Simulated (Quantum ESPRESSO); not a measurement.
```xyz
10
Lattice="0.0000 5.7183 5.7183 5.7183 0.0000 5.7183 5.7183 5.7183 0.0000" Properties=species:S:1:pos:R:3 pbc="T T T"
Rb     8.5775     8.5775     8.5775
Rb     2.8592     2.8592     2.8592
Y      0.0000     0.0000     0.0000
Tl     5.7183     5.7183     5.7183
Cl     2.6400     5.7183     5.7183
Cl     8.7966     5.7183     5.7183
Cl     5.7183     2.6400     5.7183
Cl     5.7183     8.7966     5.7183
Cl     5.7183     5.7183     2.6400
Cl     5.7183     5.7183     8.7966
```
Geometry: a computed entry of the Materials Project; it was not checked against measured cells. It is Rb2YTlCl6 in Fm-3m; whether this form has been observed was not checked. Stability against distortions was not tested. The run has no spin polarisation.

A lattice sum over point charges, one formal value an element (Rb +1, Y +3, Tl +1, Cl -1), with no Sternheimer factor, costs far less than a self-consistent run. Taken along the main axis of each site's self-consistent tensor, it gives:

| site | V along that axis, point charges (a.u.) |
|---|---|
| Cl (atoms 5, 6, 7, 8, 9, 10) | 0.042 |

Question: How do the values of the PAW reconstruction of the field gradient on a scalar-relativistic PBE ground state (a modified build of Quantum ESPRESSO, JTH datasets) compare?

Answer: 
| site | Vzz, PAW (a.u.) | PAW over point charges |
|---|---|---|
| Cl | 0.426 | 10 |
  Cores are frozen. Against all-electron runs on small test molecules, this scheme's |Vzz| missed by −3 to −9 % on Cl.
